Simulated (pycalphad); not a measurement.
Source of the numbers: pycalphad with the COST 507 light-alloy database (1999); pressure 1 atm. These are 1990s assessments: newer ones move some temperatures and phases. Amounts are mole fractions of atoms.

Problem. Give the equilibrium state of Zn-0.53Mg (at.%) at 397 °C.

Solution. 
```
T = 670.00 K, P = 101325 Pa, N = 1 mol of atoms
G = -32568 J/mol, H = 10858 J/mol, S = 64.81 J/(mol K)  (SER reference)
chemical potentials (J/mol): Zn -32401, Mg -63796
phase             fraction      x(Zn)      x(Mg)
HCP_ZN              0.8789     0.9988     0.0012
LIQUID              0.1211     0.9647     0.0353
```

Problem. Give the equilibrium state of Zn-0.53Mg (at.%) at 257 °C.

Solution. HCP_ZN, fraction 0.970, with 0.07 Mg at.%; MG2ZN11, fraction 0.030, with 15.4 Mg at.%.

Database names, with the compositions (at.%) that they take in these runs: MG2ZN11: Zn 85 Mg 15. HCP_ZN is hcp (Zn).
